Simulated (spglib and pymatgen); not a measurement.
Space group Pm-3m (No. 221); a = b = c = 4.084 Å, α = β = γ = 90.00°

```json
[
 {"atom": "Yb", "site": "1a", "symmetry": "m-3m", "x": "0.0000", "y": "0.0000", "z": "0.0000"},
 {"atom": "Pd", "site": "3c", "symmetry": "4/mm.m", "x": "0.0000", "y": "0.5000", "z": "0.5000"}
]
```

Question: Compute the powder pattern for Cu Kα radiation (λ = 1.54184 Å).

Answer: Simulated powder pattern, Cu Kα, λ = 1.54184 Å (kinematic, ideal powder, no thermal factors, no anomalous dispersion; the 30 strongest lines at most, above 1 %, up to 2θ = 90°):

```json
[
 {"2θ (°)": "21.76", "I/Imax (%)": "4.5", "hkl": "(100)"},
 {"2θ (°)": "30.97", "I/Imax (%)": "4.1", "hkl": "(110)"},
 {"2θ (°)": "38.17", "I/Imax (%)": "100", "hkl": "(111)"},
 {"2θ (°)": "44.37", "I/Imax (%)": "49", "hkl": "(200)"},
 {"2θ (°)": "49.94", "I/Imax (%)": "2.6", "hkl": "(210)"},
 {"2θ (°)": "55.09", "I/Imax (%)": "2.0", "hkl": "(211)"},
 {"2θ (°)": "64.55", "I/Imax (%)": "31", "hkl": "(220)"},
 {"2θ (°)": "68.99", "I/Imax (%)": "1.4", "hkl": "(221)+(300)"},
 {"2θ (°)": "77.53", "I/Imax (%)": "36", "hkl": "(311)"},
 {"2θ (°)": "81.68", "I/Imax (%)": "10", "hkl": "(222)"},
 {"2θ (°)": "89.88", "I/Imax (%)": "1.2", "hkl": "(321)"}
]
```

Structure: Materials Project mp-2391, relaxed with DFT. (spglib and pymatgen; tolerance 0.01 Å.)
